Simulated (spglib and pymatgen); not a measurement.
NdMnSbO in P4/nmm

```cif
data_Mn2Nd2O2Sb2
_chemical_formula_sum 'Nd2 Mn2 Sb2 O2'
_space_group_name_H-M_alt 'P4/nmm :1'
_space_group_IT_number 129
_space_group_name_Hall 'P 4ab 2ab -1ab'
_cell_length_a 4.25967
_cell_length_b 4.25967
_cell_length_c 9.72092
_cell_angle_alpha 90.000
_cell_angle_beta 90.000
_cell_angle_gamma 90.000
loop_
_space_group_symop_operation_xyz
  'x, y, z'
  '-y+1/2, x+1/2, z'
  '-x, -y, z'
  'y+1/2, -x+1/2, z'
  'x+1/2, -y+1/2, -z'
  '-y, -x, -z'
  '-x+1/2, y+1/2, -z'
  'y, x, -z'
  '-x+1/2, -y+1/2, -z'
  'y, -x, -z'
  'x+1/2, y+1/2, -z'
  '-y, x, -z'
  '-x, y, z'
  'y+1/2, x+1/2, z'
  'x, -y, z'
  '-y+1/2, -x+1/2, z'
loop_
_atom_site_label
_atom_site_type_symbol
_atom_site_symmetry_multiplicity
_atom_site_Wyckoff_symbol
_atom_site_fract_x
_atom_site_fract_y
_atom_site_fract_z
_atom_site_occupancy
Nd1 Nd 2 c 0.50000 0.00000 0.11170 1
Mn1 Mn 2 b 0.50000 0.50000 0.50000 1
Sb1 Sb 2 c 0.00000 0.50000 0.30827 1
O1 O 2 a 0.00000 0.00000 0.00000 1
```

Q: How many optical modes are there at Γ, of which symmetry, and which show in IR and Raman spectra?

A: Point group 4/mmm, 8 atoms in the primitive cell, 24 modes. Γ = 2A1g + 2B1g + 4Eg + 4A2u + 4Eu. Acoustic: A2u + Eu. IR active: 3A2u + 3Eu. Raman active: 2A1g + 2B1g + 4Eg. Silent: none. (Labels as in phonopy's character tables, standard setting.)

The structure is the DFT-relaxed one (GGA, GGA+U or r2SCAN) of Materials Project entry mp-18755. By spglib and pymatgen, symprec 0.01 Å.
